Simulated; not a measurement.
# What NaGeH3 (model cell, started as cubic perovskite with Ge in the octahedra) distorts into, part 2 of 4

Wanted: the energy along a soft mode of NaGeH3 (model cell, started as cubic perovskite with Ge in the octahedra) and the structure at the end.

DFT PBE, scalar-relativistic, plane waves, PAW.

So far, highest frequency on the path or at a solved wavevector (cm⁻¹): step 2 (the dispersion) 1145. Also lowest frequency on the path (cm⁻¹): step 2 -1413.

The structure was built from a prototype and need not be the compound's stable phase.

### Step 3. The mode frozen in, largest atomic shift 0 Å

The mode followed lies at q = (0, 0, -0.5) with frequency 1337.7i cm⁻¹ and is 2-fold degenerate, one of the unstable modes though not the softest. At small amplitude the distorted cell has space group no. 63 by a symmetry search on the positions. The undistorted cell that holds it gives the zero of energy on the same k mesh.

System of this step: NaGeH3 (model cell, started as cubic perovskite with Ge in the octahedra). It takes space group Pm-3m (No. 221, cubic). Conventional cell: a = 3.923 Å, b = 3.923 Å, c = 3.923 Å, α = 90.00°, β = 90.00°, γ = 90.00°. Na has 12 H at 2.77 Å nearest. Nearest to Ge lie 6 H at 1.96 Å. H has 2 Ge at 1.96 Å nearest. Nearest to H lie 2 Ge at 1.96 Å. Farther neighbours are not listed.

File input.yaml:

```yaml
crystal:
  lattice:
    - [3.9232438297, 0.0, 0.0]
    - [0.0, 3.9232438297, 0.0]
    - [0.0, 0.0, 7.8464876594]
  atoms:
    - { symbol: Na, position: [0.0, 0.0, 0.5] }
    - { symbol: Na, position: [0.0, 0.0, 0.0] }
    - { symbol: Ge, position: [0.5, 0.5, 0.25] }
    - { symbol: Ge, position: [0.5, 0.5, 0.75] }
    - { symbol: H, position: [0.5, 0.5, 0.0] }
    - { symbol: H, position: [0.5, 0.5, 0.5] }
    - { symbol: H, position: [0.5, 0.0, 0.25] }
    - { symbol: H, position: [0.5, 0.0, 0.75] }
    - { symbol: H, position: [0.0, 0.5, 0.25] }
    - { symbol: H, position: [0.0, 0.5, 0.75] }
kpoints:
  mp_grid: { grid: [10, 10, 6] }
hamiltonian:
  xc: pbe
scf:
  occupations: { method: methfessel_paxton, width: 0.2 }
output:
  forces: true
  stress: true
  eigenvalues: true
```

Run with:

```sh
dft run input.yaml --threads 8 --pin off --max-ram 14336MiB --backend cpu --events-out ev --progress --plain --runs-dir out
```

Numbers of over 12 decimals in the logs are rounded to 6 here.

The log of the run:

```text
[...]
Crystal: 10 atoms, lattice volume = 120.772 Å³
Basis set: ecut = 420 eV, 2355 PW (Γ), exchange–correlation on 54×54×108 points (8 copies of the dense FFT grid, shifted against one another)
Bands: 36, of which v1, the nominal top of the filled ones, is band 26 counted from 1 (25 counted from 0)
Symmetry: 32 space group operations
[...]
k-points: 84 of 600
[...]
k-point 0: bands = [... 22 lower, 2.7123, 3.0251, 5.3157, 5.3157, 5.3157, 5.9812, 5.9812, 6.7060, ... 6 higher]
  k-point 1: bands = [... 22 lower, 2.7316, 3.0020, 5.3525, 5.3525, 5.3871, 5.9261, 5.9261, 6.5390, ... 6 higher]
  k-point 2: bands = [... 22 lower, 2.7856, 2.9412, 5.4576, 5.4576, 5.5689, 5.7857, 5.7857, 6.1922, ... 6 higher]
  k-point 83: bands = [... 22 lower, -0.6132, -0.6132, 1.8631, 1.8631, 6.5207, 6.5207, 8.5758, 8.5758, ... 6 higher]
[key lines of the parts left out:]
SCF converged after 8 iterations
Free energy (F): -11656.324349 eV
Fermi energy:    5.471199 eV
P = ⅓ Tr σ = 0.0552 GPa (0.552 kbar)
```

The job ended after 2.3 s (8 threads of Arm Neoverse V2, shared host; peak memory 0.66 GiB).

This step gave:

```yaml
pressure: 0.05516 GPa
energy_from_the_undistorted_cell: 0 meV/atom
```

The run ends at a pressure of 0.06 GPa.

### Step 4. The mode frozen in, largest atomic shift 0.32 Å

The atoms are moved along the unstable eigenvector, the largest shift by 0.32 Å, with the cell fixed.

input.yaml, the sections that differ from step 3:

```yaml
crystal:
  lattice:
    - [3.9232438297, 0.0, 0.0]
    - [0.0, 3.9232438297, 0.0]
    - [0.0, 0.0, 7.8464876594]
  atoms:
    - { symbol: Na, position: [0.0, 0.0, 0.5] }
    - { symbol: Na, position: [0.0, 0.0, 0.0] }
    - { symbol: Ge, position: [0.4990664631, 0.5009335369, 0.25] }
    - { symbol: Ge, position: [0.5009335369, 0.4990664631, 0.75] }
    - { symbol: H, position: [0.5, 0.5, 0.0] }
    - { symbol: H, position: [0.5, 0.5, 0.5] }
    - { symbol: H, position: [0.4995541648, -0.0815639388, 0.25] }
    - { symbol: H, position: [0.5004458352, 0.0815639388, 0.75] }
    - { symbol: H, position: [0.0815639388, 0.5004458352, 0.25] }
    - { symbol: H, position: [-0.0815639388, 0.4995541648, 0.75] }
# kpoints, hamiltonian, scf, output: as in step 3
```

The log of the run:

```text
[...]
Crystal: 10 atoms, lattice volume = 120.772 Å³
Basis set: ecut = 420 eV, 2355 PW (Γ), exchange–correlation on 54×54×108 points (8 copies of the dense FFT grid, shifted against one another)
Bands: 36, of which v1, the nominal top of the filled ones, is band 26 counted from 1 (25 counted from 0)
Symmetry: 8 space group operations
[...]
k-points: 124 of 600
[...]
k-point 0: bands = [... 22 lower, 2.2297, 2.4998, 4.7580, 5.3719, 5.9287, 6.2999, 6.6701, 7.0354, ... 6 higher]
  k-point 1: bands = [... 22 lower, 2.1430, 2.2239, 4.7849, 5.2185, 6.1641, 6.3130, 6.6313, 7.4466, ... 6 higher]
  k-point 2: bands = [... 22 lower, 2.1614, 2.2081, 4.8592, 5.0776, 6.3565, 6.3889, 6.5376, 7.0137, ... 6 higher]
  k-point 123: bands = [... 22 lower, -0.3140, -0.3140, 2.0753, 2.0753, 6.5558, 6.5558, 8.5652, 8.5652, ... 6 higher]
[key lines of the parts left out:]
SCF converged after 6 iterations
Free energy (F): -11656.763567 eV
Fermi energy:    5.644556 eV
P = ⅓ Tr σ = 3.1362 GPa (31.362 kbar)
```

The job ended after 2.8 s (8 threads; peak memory 0.76 GiB; 20 s of CPU time).

Numbers from this step:

```yaml
pressure: 3.136 GPa
energy_from_the_undistorted_cell: -43.92 meV/atom
```

The energy, extrapolated to zero smearing, is -43.92 meV/atom against the undistorted cell.

The run ends at a pressure of 3.14 GPa, with forces up to 0.40 eV/Å.

### Step 5. Energy along the mode, all amplitudes (two of the runs are shown above)

An imaginary frequency means negative curvature, so the energy should fall and then rise again as anharmonic terms take over.

Numbers from this step:

| Property | Result |
| --- | --- |
| depth at the lowest point sampled | 43.92 meV/atom |
| largest atomic shift at that point | 0.32 Å |

Table of energy from the parent by largest atomic shift:

```
largest atomic shift (Å)  energy from the parent (meV/atom)
                   0.000                                  0
                   0.040                              -2.23
                   0.080                              -7.91
                   0.140                              -19.7
                   0.220                              -35.5
                   0.320                              -43.9
                   0.450                              -4.70
                   0.600                                190
```

Displacement at unit largest shift by atom:

```
atom  x (Å)  y (Å)  z (Å)  size
 Na1   0.00   0.00   0.00  0.00
 Na2   0.00   0.00   0.00  0.00
 Ge3  -0.01   0.01   0.00  0.02
 Ge4   0.01  -0.01   0.00  0.02
  H5   0.00   0.00   0.00  0.00
  H6   0.00   0.00   0.00  0.00
  H7  -0.01  -1.00   0.00  1.00
  H8   0.01   1.00   0.00  1.00
  H9   1.00   0.01   0.00  1.00
 H10  -1.00  -0.01   0.00  1.00
```

The lowest of the steps tried is at 0.32 Å, 43.9 meV/atom below the parent; the bottom of the well need not coincide with a step.

### Step 6. Relaxation from the frozen mode

Starting from the lowest point found, all atoms and the cell are let go, so that strain and other modes of the same symmetry can join in.

Edit input.yaml of step 4 so:

```diff
@@ -26 +26,6 @@
   eigenvalues: true
+relax:
+  adjacent_minimum: "off"
+  f_tol: 0.002
+  max_steps: 120
+  cell: { stress_tol: 0.03 }
```

The log of the run:

```text
[...]
Crystal: 10 atoms, lattice volume = 120.772 Å³
Basis set: ecut = 420 eV, 2355 PW (Γ), exchange–correlation on 54×54×108 points (8 copies of the dense FFT grid, shifted against one another)
Bands: 36, of which v1, the nominal top of the filled ones, is band 26 counted from 1 (25 counted from 0)
Symmetry: 8 space group operations
[...]
k-points: 124 of 600
[...]
SCF iter   1: F=—  HF=-11656.772314 eV  |F-HF|=—  |Δ(HF+E_count)|=         —  Δρ=3.59e-3  dr2=2.49e-2  ethr=1.77e-3  ⟨swp⟩=5.7  Hψ=17791  notcnv=0
[...]
SCF iter   6: F=-11656.763567 eV  HF=-11656.763567 eV  |F-HF|=1.74e-8  |Δ(HF+E_count)|=   3.78e-7  S|Δr|=    0.00e0  Δρ=3.74e-6  dr2=1.11e-8  ethr=1.92e-10  ⟨swp⟩=9.0  Hψ=18329  notcnv=0
SCF 1 converged in 6 iterations: F = -11656.763567 eV  dr2 = 1.11e-8
[...]
relax step   1: F+E_penalty+E_count = -11656.76356706 eV  Δ(F+E_penalty+E_count) = +0.000e0 eV  max|allowed force component| = 2.825e-1 eV/Å  Δτ_max = 0.0000 Å  P = +3.136 GPa  Ω = 120.772 Å³  (6 SCF iters, dr2 threshold 1.00e-7 eV, accepted)
Crystal: 10 atoms, lattice volume = 130.122 Å³
Basis set: ecut = 420 eV, 2527 PW (Γ), exchange–correlation on 54×54×108 points (8 copies of the dense FFT grid, shifted against one another)
[...]
SCF iter   8: F=-11656.977953 eV  HF=-11656.977953 eV  |F-HF|=2.47e-8  |Δ(HF+E_count)|=   1.12e-7  S|Δr|=    0.00e0  Δρ=9.31e-6  dr2=1.22e-7  ethr=1.92e-9  ⟨swp⟩=5.0  Hψ=15627  notcnv=0
SCF 2 converged in 8 iterations: F = -11656.977953 eV  dr2 = 1.22e-7
[...]
relax step   2: F+E_penalty+E_count = -11656.97795292 eV  Δ(F+E_penalty+E_count) = -2.144e-1 eV  max|allowed force component| = 1.243e-1 eV/Å  Δτ_max = 0.1067 Å  P = +0.577 GPa  Ω = 130.122 Å³  energy of the carried Pulay correction = -5.737e-3 eV  (8 SCF iters, dr2 threshold 1.00e-6 eV, accepted)
Crystal: 10 atoms, lattice volume = 134.388 Å³
Basis set: ecut = 420 eV, 2581 PW (Γ), exchange–correlation on 54×54×108 points (8 copies of the dense FFT grid, shifted against one another)
[...]
SCF iter   6: F=-11657.124909 eV  HF=-11657.124908 eV  |F-HF|=2.63e-7  |Δ(HF+E_count)|=   1.14e-5  S|Δr|=    0.00e0  Δρ=2.26e-5  dr2=7.99e-7  ethr=1.92e-9  ⟨swp⟩=4.4  Hψ=20210  notcnv=0
SCF 3 converged in 6 iterations: F = -11657.124909 eV  dr2 = 7.99e-7
relax step   3: F+E_penalty+E_count = -11657.12490852 eV  Δ(F+E_penalty+E_count) = -1.470e-1 eV  max|allowed force component| = 2.383e-1 eV/Å  Δτ_max = 0.1409 Å  P = -0.392 GPa  Ω = 134.388 Å³  energy of the carried Pulay correction = -8.215e-3 eV  (6 SCF iters, dr2 threshold 1.00e-6 eV, accepted)
[... from here on, the SCF cycles and remarks between the steps are left out ...]
relax step   4: F+E_penalty+E_count = -11657.22344212 eV  Δ(F+E_penalty+E_count) = -9.853e-2 eV  max|allowed force component| = 1.500e-1 eV/Å  Δτ_max = 0.0647 Å  P = -0.503 GPa  Ω = 136.665 Å³  energy of the carried Pulay correction = -9.505e-3 eV  (6 SCF iters, dr2 threshold 1.00e-6 eV, accepted)
relax step   5: F+E_penalty+E_count = -11657.29930139 eV  Δ(F+E_penalty+E_count) = -7.586e-2 eV  max|allowed force component| = 4.790e-2 eV/Å  Δτ_max = 0.0629 Å  P = -0.065 GPa  Ω = 136.267 Å³  energy of the carried Pulay correction = -9.281e-3 eV  (6 SCF iters, dr2 threshold 1.00e-6 eV, accepted)
relax step   6: F+E_penalty+E_count = -11657.31804155 eV  Δ(F+E_penalty+E_count) = -1.874e-2 eV  max|allowed force component| = 1.330e-1 eV/Å  Δτ_max = 0.0764 Å  P = -0.054 GPa  Ω = 135.542 Å³  energy of the carried Pulay correction = -8.872e-3 eV  (6 SCF iters, dr2 threshold 1.00e-6 eV, accepted)
relax step   7: F+E_penalty+E_count = -11657.33712623 eV  Δ(F+E_penalty+E_count) = -1.908e-2 eV  max|allowed force component| = 1.206e-2 eV/Å  Δτ_max = 0.0708 Å  P = +0.156 GPa  Ω = 133.309 Å³  energy of the carried Pulay correction = -7.596e-3 eV  (6 SCF iters, dr2 threshold 1.00e-6 eV, accepted)
relax step   8: F+E_penalty+E_count = -11657.33759453 eV  Δ(F+E_penalty+E_count) = -4.683e-4 eV  max|allowed force component| = 1.518e-2 eV/Å  Δτ_max = 0.0078 Å  P = +0.046 GPa  Ω = 134.050 Å³  energy of the carried Pulay correction = -8.022e-3 eV  (5 SCF iters, dr2 threshold 2.41e-7 eV, accepted)
relax step   9: F+E_penalty+E_count = -11657.33751170 eV  Δ(F+E_penalty+E_count) = +8.284e-5 eV  max|allowed force component| = 2.243e-2 eV/Å  Δτ_max = 0.0045 Å  P = -0.032 GPa  Ω = 134.133 Å³  energy of the carried Pulay correction = -8.070e-3 eV  (5 SCF iters, dr2 threshold 1.44e-8 eV, rejected (line search))
relax step  10: F+E_penalty+E_count = -11657.33758085 eV  Δ(F+E_penalty+E_count) = +1.368e-5 eV  max|allowed force component| = 5.949e-4 eV/Å  Δτ_max = 0.0012 Å  P = -0.000 GPa  Ω = 134.148 Å³  energy of the carried Pulay correction = -8.078e-3 eV  (7 SCF iters, accepted)
relax step  11: F+E_penalty+E_count = -11657.43564391 eV  Δ(F+E_penalty+E_count) = -9.806e-2 eV  max|allowed force component| = 6.120e-3 eV/Å  Δτ_max = 0.0000 Å  P = +0.873 GPa  Ω = 134.148 Å³  stress off target by 2.32e0 GPa  SCF on the basis re-selected at this cell (its energy is not comparable with the rows above)  (9 SCF iters)
relax step  12: F+E_penalty+E_count = -11657.46605422 eV  Δ(F+E_penalty+E_count) = -3.041e-2 eV  max|allowed force component| = 8.366e-3 eV/Å  Δτ_max = 0.0385 Å  P = +0.532 GPa  Ω = 136.725 Å³  energy of the carried Pulay correction = -1.639e-3 eV  (6 SCF iters, dr2 threshold 1.00e-6 eV, accepted)
relax step  13: F+E_penalty+E_count = -11657.50724882 eV  Δ(F+E_penalty+E_count) = -4.119e-2 eV  max|allowed force component| = 1.947e-2 eV/Å  Δτ_max = 0.0207 Å  P = +0.387 GPa  Ω = 139.246 Å³  energy of the carried Pulay correction = -3.361e-3 eV  (6 SCF iters, dr2 threshold 1.00e-6 eV, accepted)
relax step  14: F+E_penalty+E_count = -11657.53944321 eV  Δ(F+E_penalty+E_count) = -3.219e-2 eV  max|allowed force component| = 7.883e-3 eV/Å  Δτ_max = 0.0383 Å  P = +0.165 GPa  Ω = 144.074 Å³  energy of the carried Pulay correction = -7.233e-3 eV  (6 SCF iters, dr2 threshold 1.00e-6 eV, accepted)
relax step  15: F+E_penalty+E_count = -11657.54829547 eV  Δ(F+E_penalty+E_count) = -8.852e-3 eV  max|allowed force component| = 9.104e-3 eV/Å  Δτ_max = 0.0275 Å  P = +0.043 GPa  Ω = 147.489 Å³  energy of the carried Pulay correction = -1.046e-2 eV  (6 SCF iters, dr2 threshold 1.00e-6 eV, accepted)
relax step  16: F+E_penalty+E_count = -11657.54757301 eV  Δ(F+E_penalty+E_count) = +7.225e-4 eV  max|allowed force component| = 1.679e-2 eV/Å  Δτ_max = 0.0081 Å  P = -0.019 GPa  Ω = 148.485 Å³  energy of the carried Pulay correction = -1.150e-2 eV  (7 SCF iters, dr2 threshold 8.86e-9 eV, accepted)
relax step  17: F+E_penalty+E_count = -11657.54757395 eV  Δ(F+E_penalty+E_count) = -9.372e-7 eV  max|allowed force component| = 1.509e-2 eV/Å  Δτ_max = 0.0076 Å  P = +0.014 GPa  Ω = 148.511 Å³  energy of the carried Pulay correction = -1.152e-2 eV  (6 SCF iters, dr2 threshold 1.76e-8 eV, accepted)
relax step  18: F+E_penalty+E_count = -11657.54772110 eV  Δ(F+E_penalty+E_count) = -1.472e-4 eV  max|allowed force component| = 4.922e-4 eV/Å  Δτ_max = 0.0030 Å  P = -0.000 GPa  Ω = 148.423 Å³  energy of the carried Pulay correction = -1.143e-2 eV  (5 SCF iters, dr2 threshold 1.42e-8 eV, accepted)
relax step  19: F+E_penalty+E_count = -11657.57144872 eV  Δ(F+E_penalty+E_count) = -2.373e-2 eV  max|allowed force component| = 3.031e-3 eV/Å  Δτ_max = 0.0000 Å  P = +0.098 GPa  Ω = 148.423 Å³  stress off target by 3.76e-1 GPa  SCF on the basis re-selected at this cell (its energy is not comparable with the rows above)  (9 SCF iters)
relax step  20: F+E_penalty+E_count = -11657.57607260 eV  Δ(F+E_penalty+E_count) = -4.624e-3 eV  max|allowed force component| = 6.648e-3 eV/Å  Δτ_max = 0.0190 Å  P = +0.091 GPa  Ω = 151.001 Å³  energy of the carried Pulay correction = -1.409e-3 eV  (6 SCF iters, dr2 threshold 3.54e-7 eV, accepted)
relax step  21: F+E_penalty+E_count = -11657.57597816 eV  Δ(F+E_penalty+E_count) = +9.445e-5 eV  max|allowed force component| = 4.697e-2 eV/Å  Δτ_max = 0.0129 Å  P = -0.161 GPa  Ω = 154.499 Å³  energy of the carried Pulay correction = -3.573e-3 eV  (6 SCF iters, dr2 threshold 1.61e-7 eV, accepted)
relax step  22: F+E_penalty+E_count = -11657.57660776 eV  Δ(F+E_penalty+E_count) = -6.296e-4 eV  max|allowed force component| = 7.952e-3 eV/Å  Δτ_max = 0.0137 Å  P = -0.002 GPa  Ω = 155.446 Å³  energy of the carried Pulay correction = -4.213e-3 eV  (6 SCF iters, dr2 threshold 2.07e-7 eV, accepted)
relax step  23: F+E_penalty+E_count = -11657.57658827 eV  Δ(F+E_penalty+E_count) = +1.949e-5 eV  max|allowed force component| = 3.258e-3 eV/Å  Δτ_max = 0.0011 Å  P = +0.004 GPa  Ω = 155.532 Å³  energy of the carried Pulay correction = -4.273e-3 eV  (5 SCF iters, dr2 threshold 3.95e-9 eV, accepted)
relax step  24: F+E_penalty+E_count = -11657.57658195 eV  Δ(F+E_penalty+E_count) = +6.320e-6 eV  max|allowed force component| = 5.923e-4 eV/Å  Δτ_max = 0.0005 Å  P = +0.001 GPa  Ω = 155.545 Å³  energy of the carried Pulay correction = -4.282e-3 eV  (5 SCF iters, dr2 threshold 6.63e-10 eV, accepted)
[...]
SCF iter   9: F=-11657.581519 eV  HF=-11657.581519 eV  |F-HF|=2.18e-11  |Δ(HF+E_count)|=  1.40e-10  S|Δr|=    0.00e0  Δρ=4.65e-8  dr2=9.53e-12  ethr=1.00e-12  ⟨swp⟩=4.1  Hψ=12445  notcnv=0
SCF 25 converged in 9 iterations: F = -11657.581519 eV  dr2 = 9.53e-12
relax step  25: F+E_penalty+E_count = -11657.58151927 eV  Δ(F+E_penalty+E_count) = -4.937e-3 eV  max|allowed force component| = 8.885e-4 eV/Å  Δτ_max = 0.0000 Å  P = -0.005 GPa  Ω = 155.545 Å³  stress off target by 2.88e-2 GPa  SCF on the basis re-selected at this cell (its energy is not comparable with the rows above)  (9 SCF iters)
[...]
SCF converged after 9 iterations
[...]
Free energy (F): -11657.581519 eV
[...]
Internal energy: -11657.581634 eV  (E = F + TS)
E sigma→0 (E₀):  -11657.581548 eV
Entropy (-TS):   0.000115 eV (0.011 meV/atom)
Fermi energy:    3.485681 eV
Step filling:    the computed levels leave a gap of 0.8471 eV = 4.2 smearing widths at the electron count; against every level under it full and every level over it empty, smearing changes F+E_penalty+E_count by +0.010 meV and its σ→0 estimate by -0.018 meV
[...]
--- Forces (eV/Å), atoms counted from 1 ---
  atom   1  Na     0.00000000     0.00000000     0.00000000
  atom   2  Na     0.00000000     0.00000000    -0.00000000
  atom   3  Ge     0.00038961    -0.00038961     0.00000000
  atom   4  Ge    -0.00038961     0.00038961     0.00000000
  atom   5  H     -0.00000000     0.00000000     0.00000000
  atom   6  H     -0.00000000    -0.00000000     0.00000000
  atom   7  H     -0.00088850    -0.00030315     0.00000000
  atom   8  H      0.00088850     0.00030315     0.00000000
  atom   9  H      0.00030315     0.00088850     0.00000000
  atom  10  H     -0.00030315    -0.00088850     0.00000000
  max |Σ_I F_I| component: 2.17e-19 eV/Å
--- Stress (GPa, compression-positive) ---
        0.002173       0.026636      -0.000000
        0.026636       0.002173       0.000000
       -0.000000       0.000000      -0.020157
  P = ⅓ Tr σ = -0.0053 GPa (-0.053 kbar)
--- Band table (eV; the first three rows and the last of 124) ---
  k-point 0: bands = [... 22 lower, -0.2820, 0.4442, 1.0584, 2.8714, 4.0199, 4.4291, 5.5072, 6.0076, ... 6 higher]
  k-point 1: bands = [... 22 lower, -0.2947, 0.2657, 1.0907, 2.3434, 3.8563, 5.1709, 5.4579, 6.0127, ... 6 higher]
  k-point 2: bands = [... 22 lower, -0.3295, -0.3048, 1.1899, 1.7132, 3.9810, 4.6736, 6.0384, 6.1919, ... 6 higher]
  k-point 123: bands = [... 22 lower, -0.9618, -0.9618, 0.6924, 0.6924, 5.3945, 5.3945, 6.2319, 6.2319, ... 6 higher]
--- Relaxed structure (22 steps of the walk, 21 accepted, 3 SCFs on fresh bases) ---
  F+E_penalty+E_count = -11657.58151927 eV   max|allowed force component| = 8.885e-4 eV/Å   (the final SCF, on the basis selected at the relaxed cell)
  cell:  # Å, volume = 155.5454 Å³
    - [4.608590, 1.143755, 0.0]
    - [1.143755, 4.608590, 0.0]
    - [0.0, 0.0, 7.804221]
  atoms:
    - { symbol: Na, position: [9.333839538211443e-19, 1.7962977645707093e-19, 0.5] }
    - { symbol: Na, position: [9.333839538211447e-19, 1.7962977645707065e-19, 0] }
    - { symbol: Ge, position: [0.539382, 0.460618, 0.25] }
    - { symbol: Ge, position: [0.460618, 0.539382, 0.75] }
    - { symbol: H, position: [0.5, 0.5, 0] }
    - { symbol: H, position: [0.5, 0.5, 0.5] }
    - { symbol: H, position: [0.461580, -0.171683, 0.25] }
    - { symbol: H, position: [0.538420, 0.171683, 0.75] }
    - { symbol: H, position: [0.171683, 0.538420, 0.25] }
    - { symbol: H, position: [-0.171683, 0.461580, 0.75] }
```

The job ended after 87 s (8 threads; peak memory 0.94 GiB).

(Continued in part 3 of 4.)

[Logs are printed without paths, hosts, clocks, repeated set-up lines and the standing remarks that a program may print on its own settings, such as how far it seeks lower states.]

[Hosts, paths, dates, database ids (printed as entryN), source tags and the programs' standing remarks are cut or masked in the printed files.]
